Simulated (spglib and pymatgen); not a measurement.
Space group I4₁ (No. 80); a = 5.737 Å, b = 5.737 Å, c = 12.921 Å, α = 90.00°, β = 90.00°, γ = 90.00°

```tsv
atom	site	symmetry	x	y	z
Ba	4a	2..	0.0000	0.5000	0.0000
W	4a	2..	0.0000	0.0000	0.2551
O	8b	1	0.1263	0.2325	0.1729
O	8b	1	0.6263	0.2325	0.0771
```

Question: Treat the ions as point charges Ba +2, W +6, O -2: what are the Madelung potentials and the lattice sum per formula unit?

Answer: Ewald energy -295.17 eV per BaWO4 (-28479 kJ/mol). Potentials: Ba (4a) -20.84 V, W (4a) -57.62 V, O (8b at 0.126, 0.233, 0.173) 24.67 V, O (8b at 0.626, 0.233, 0.077) 26.07 V (zero of potential: the cell average). This is the point-charge term alone, without repulsion, polarisation or covalency.

Structure: Materials Project mp-1300570, relaxed with DFT. By spglib and pymatgen, symprec 0.01 Å.
